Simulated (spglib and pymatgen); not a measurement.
The cell below is in an arbitrary setting: basis, origin, orientation and order of atoms are not standard.

```yaml
crystal:
  lattice:
    - [7.11645, -0.00465, 1.95102]
    - [1.05153, -2.47943, -6.87002]
    - [-2.00064, 1.38445, -4.02120]
  atoms:
    - { symbol: Ag, position: [0.85096, 0.87990, 0.31661] }
    - { symbol: Ag, position: [0.68255, 0.71150, 0.81661] }
    - { symbol: Ag, position: [0.34574, 0.87990, 0.81139] }
    - { symbol: Ag, position: [0.34574, 0.38511, 0.30618] }
    - { symbol: Ag, position: [0.17734, 0.21671, 0.80618] }
    - { symbol: Ag, position: [0.68255, 0.21671, 0.31139] }
    - { symbol: Zn, position: [0.18081, 0.71497, 0.31139] }
    - { symbol: Zn, position: [0.84748, 0.38164, 0.81139] }
```

**Question.** Reduce this cell to its standard setting and name the space group.

**Answer.** Hexagonal, point group 6/mmm, Pearson symbol hP8; the primitive cell holds 8 atoms. Sites, in one of the equivalent choices of origin:

Space group P6₃/mmc (No. 194); a = 5.689 Å, b = 5.689 Å, c = 4.700 Å, α = 90.00°, β = 90.00°, γ = 120.00°

```csv
atom,site,symmetry,x,y,z
Zn,2d,-6m2,0.6667,0.3333,0.2500
Ag,6h,mm2,0.1684,0.3368,0.2500
```

Structure: Materials Project mp-1187952, relaxed with DFT. Analysis: spglib and pymatgen, 0.01 Å.
